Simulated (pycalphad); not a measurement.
Freezing of Ce-Al alloys with rising Al

CALPHAD calculation (pycalphad, COST 507 light-alloy database (1999)), 1 atm. These are 1990s assessments: newer ones move some temperatures and phases. Phase fractions are per mole of atoms.

Scheil-Gulliver runs (no diffusion in the solid, steps of 2 K) beside full equilibrium.

```tsv
alloy	liquidus (K)	Scheil, half solid (K)	Scheil, 80 % solid (K)	Scheil, invariant end (K)	liquid left at that end	equilibrium solidus (K)
Ce-0.6936Al (wt.%)	1014	971	at the invariant end	857	0.24	857
Ce-2.207Al (wt.%)	926	at the invariant end	at the invariant end	857	0.73	857
Ce-4.864Al (wt.%)	[?]	[?]	at the invariant end	857	[?]	857
```

### Question
Complete the blanks.

### Answer

- Ce-4.864Al (wt.%), liquidus (K): 943
- Ce-4.864Al (wt.%), Scheil, half solid (K): 900
- Ce-4.864Al (wt.%), liquid left at that end: 0.38
